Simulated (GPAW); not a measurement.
GPAW is run on Br (Cmce, 4 atoms in the cell), and the run fails. The aim is a self-consistent single point with DFT PBE, plane waves, GPAW PAW datasets PBE (gpaw-data 1.0.1).

Cell that was meant: a = 3.9407 Å, b = 3.9407 Å, c = 8.5534 Å, α = 90.00°, β = 90.00°, γ = 112.22°.

Part of the input:

```python
calc = GPAW(mode={'name': 'pw', 'ecut': 550},
            xc='PBE',
            kpts=monkhorst_pack((5, 5, 2)) + [0.5 / 5, 0.5 / 5, 0],
            occupation={'name': 'fermi-dirac', 'width': 0.01},
            nbands=-8,
            convergence={'density': 1e-05, 'bands': -6},
            symmetry={'symmorphic': False, 'tolerance': 0.0005},
```

Output, abridged:

```
Traceback (most recent call last):
   [... frames left out ...]
TypeError: Unknown GPAW parameter: occupation
```

Problem. From the messages shown, name the fault and mend the input.

Solution. The fault is a keyword that the program does not know. The program does not know a key of this name. To fix it, use the program's own name for the key. The program stopped before any SCF iteration.

The sound input it was made from differs as follows (other fixes are possible):
```diff
-            occupation={'name': 'fermi-dirac', 'width': 0.01},
+            occupations={'name': 'fermi-dirac', 'width': 0.01},
```

With that input, the run converged in 17 iterations: free energy E − TS (from the program's reference atoms) -6.0742 eV; top of the valence band (on the code's own zero) 1.34 eV; gap on the k-point mesh 1.99 eV; pressure 4.46 GPa; largest force (vector length) 1.598 eV/Å (DFT PBE, plane waves, GPAW PAW datasets PBE (gpaw-data 1.0.1)).

On the sound input: the starting cell has typed, rounded lattice constants, without a prior relaxation at this level. Its lattice was rescaled by a random factor within 2.5 % of one. With a pressure of about 4 GPa the cell is away from its equilibrium volume at this level. Forces in this geometry exceed 1 eV/Å.
